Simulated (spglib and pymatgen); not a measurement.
```cif
data_Cu2O16W4Yb2
_chemical_formula_sum 'Yb2 Cu2 W4 O16'
_space_group_name_H-M_alt 'P2/c'
_space_group_IT_number 13
_space_group_name_Hall '-P 2yc'
_cell_length_a 5.06221
_cell_length_b 6.03457
_cell_length_c 10.83194
_cell_angle_alpha 90.000
_cell_angle_beta 114.493
_cell_angle_gamma 90.000
loop_
_atom_site_label
_atom_site_type_symbol
_atom_site_symmetry_multiplicity
_atom_site_Wyckoff_symbol
_atom_site_fract_x
_atom_site_fract_y
_atom_site_fract_z
_atom_site_occupancy
Yb1 Yb 2 e 0.00000 0.65514 0.25000 1
Cu1 Cu 2 f 0.50000 0.28316 0.25000 1
W1 W 4 g 0.25068 0.16744 0.49536 1
O1 O 4 g 0.28297 0.33898 0.35875 1
O2 O 4 g 0.16513 0.09102 0.10657 1
O3 O 4 g 0.22493 0.62036 0.10759 1
O4 O 4 g 0.34284 0.11210 0.89867 1
```

### Question
Compute the powder pattern for Cu Kα radiation (λ = 1.54184 Å).

### Answer
Simulated powder pattern, Cu Kα, λ = 1.54184 Å (kinematic, ideal powder, no thermal factors, no anomalous dispersion; the 30 strongest lines at most, above 1 %, up to 2θ = 90°):

```json
[
 {"2θ (°)": "18.00", "I/Imax (%)": "11", "hkl": "(002)"},
 {"2θ (°)": "20.20", "I/Imax (%)": "6.1", "hkl": "(-1 0 2)"},
 {"2θ (°)": "22.95", "I/Imax (%)": "8.9", "hkl": "(-1 1 1)"},
 {"2θ (°)": "23.30", "I/Imax (%)": "55", "hkl": "(012)"},
 {"2θ (°)": "28.67", "I/Imax (%)": "100", "hkl": "(111)"},
 {"2θ (°)": "29.61", "I/Imax (%)": "15", "hkl": "(020)"},
 {"2θ (°)": "29.96", "I/Imax (%)": "85", "hkl": "(-1 1 3)"},
 {"2θ (°)": "34.62", "I/Imax (%)": "43", "hkl": "(-1 2 1)"},
 {"2θ (°)": "35.53", "I/Imax (%)": "29", "hkl": "(-2 0 2)"},
 {"2θ (°)": "36.46", "I/Imax (%)": "23", "hkl": "(004)"},
 {"2θ (°)": "39.79", "I/Imax (%)": "7.2", "hkl": "(-1 2 3)"},
 {"2θ (°)": "41.99", "I/Imax (%)": "10", "hkl": "(210)"},
 {"2θ (°)": "43.84", "I/Imax (%)": "9.3", "hkl": "(-2 1 4)"},
 {"2θ (°)": "46.90", "I/Imax (%)": "9.6", "hkl": "(-2 2 2)"},
 {"2θ (°)": "47.65", "I/Imax (%)": "9.0", "hkl": "(024)"},
 {"2θ (°)": "48.91", "I/Imax (%)": "29", "hkl": "(032)"},
 {"2θ (°)": "50.19", "I/Imax (%)": "18", "hkl": "(202)"},
 {"2θ (°)": "50.34", "I/Imax (%)": "21", "hkl": "(123)"},
 {"2θ (°)": "51.97", "I/Imax (%)": "23", "hkl": "(-1 2 5)"},
 {"2θ (°)": "53.42", "I/Imax (%)": "13", "hkl": "(-2 0 6)"},
 {"2θ (°)": "58.93", "I/Imax (%)": "15", "hkl": "(-3 1 1)"},
 {"2θ (°)": "60.20", "I/Imax (%)": "12", "hkl": "(115)"},
 {"2θ (°)": "61.12", "I/Imax (%)": "11", "hkl": "(-3 1 5)"},
 {"2θ (°)": "61.17", "I/Imax (%)": "13", "hkl": "(230)"},
 {"2θ (°)": "62.36", "I/Imax (%)": "12", "hkl": "(-1 1 7)"},
 {"2θ (°)": "62.61", "I/Imax (%)": "14", "hkl": "(-2 3 4)"},
 {"2θ (°)": "63.22", "I/Imax (%)": "14", "hkl": "(-3 2 3)"},
 {"2θ (°)": "64.46", "I/Imax (%)": "9.0", "hkl": "(-1 4 1)"},
 {"2θ (°)": "74.58", "I/Imax (%)": "7.5", "hkl": "(036)"},
 {"2θ (°)": "83.52", "I/Imax (%)": "6.8", "hkl": "(234)"}
]
```

Coordinates from mp-16867 of the Materials Project (computed, not measured). By spglib and pymatgen, symprec 0.01 Å.
